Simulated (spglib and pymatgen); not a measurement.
# Sm$_{3}$S$_{3}$N: a form to analyse

Space group Pnma (No. 62); a = 12.1763 Å, b = 3.9481 Å, c = 13.0251 Å, α = β = γ = 90.00°

| atom | site | symmetry | x | y | z |
|---|---|---|---|---|---|
| Sm | 4c | .m. | 0.0453 | 0.2500 | 0.1465 |
| Sm | 4c | .m. | 0.2155 | 0.2500 | 0.8632 |
| Sm | 4c | .m. | 0.0733 | 0.2500 | 0.6300 |
| S | 4c | .m. | 0.2739 | 0.2500 | 0.1933 |
| S | 4c | .m. | 0.0885 | 0.2500 | 0.3950 |
| S | 4c | .m. | 0.3654 | 0.2500 | 0.4928 |
| N | 4c | .m. | 0.0401 | 0.2500 | 0.7982 |

Primitive lattice vectors (Å):
```
12.1763   0.0000   0.0000
 0.0000   3.9481   0.0000
 0.0000   0.0000  13.0251
```

Question: Compute the reciprocal basis b1, b2, b3 (a_i·b_j = 2π δ_ij).

Answer: rows in 1/Å:
```
0.5160  0.0000  0.0000
0.0000  1.5914  0.0000
0.0000  0.0000  0.4824
```

Zone volume 0.3961 Å⁻³.

Question: Reduce the Γ-centred 3×8×3 Monkhorst–Pack mesh by symmetry and time reversal: how many points are left?

Answer: 20 of 72.

The structure is the DFT-relaxed one (GGA, GGA+U or r2SCAN) of Materials Project entry mp-4038. Analysis: spglib and pymatgen, 0.01 Å.
